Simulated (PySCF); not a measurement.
Gas-phase reaction: 4 (CH3)3N → 4 (CH3)2NH + C3H4 (cyclic) + CH4

Method: PySCF energies plus ideal-gas RRHO corrections (1 bar). † marks an energy on the PBE0/def2-TZVP geometry and frequencies; other levels use their own. All species are closed-shell singlets.

LDA/def2-TZVP† gives ΔH°(298 K) = 326 kJ.

Task: What do M06-2X/def2-TZVP†, r2SCAN/def2-TZVP†, PBE0/def2-TZVP give?

Result: M06-2X/def2-TZVP†: 248 kJ; r2SCAN/def2-TZVP†: 249 kJ; PBE0/def2-TZVP: 241 kJ. For scale, ΔH°(298 K) is 326 kJ at this level, 249 kJ at ωB97M-V/def2-TZVP†, and runs from 181 to 402 kJ over the 19 levels computed.
